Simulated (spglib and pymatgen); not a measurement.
CsNdZnTe₃: orthorhombic, a = 4.5275 Å, b = 17.3403 Å, c = 12.0406 Å, α = 90.00°, β = 90.00°, γ = 90.00°.

Q: Give the spacings of the planes (2 -1 1) and (1 3 -1) and the angle between them.

A: d(2 -1 1) = 2.207 Å, d(1 3 -1) = 3.418 Å, angle between normals 52.5°; both lie in the zone [-2 3 7].

Q: Give the spacings of the planes (012) and (0 -1 3) and the angle between them.

A: d(012) = 5.687 Å, d(0 -1 3) = 3.910 Å, angle between normals 32.2°; both lie in the zone [100].

Q: Give the spacings of the planes (013) and (-2 -1 3) and the angle between them.

A: d(013) = 3.910 Å, d(-2 -1 3) = 1.959 Å, angle between normals 63.3°; both lie in the zone [3 -3 1].

The structure is the DFT-relaxed one (GGA, GGA+U or r2SCAN) of Materials Project entry mp-12342. By spglib and pymatgen, symprec 0.01 Å.
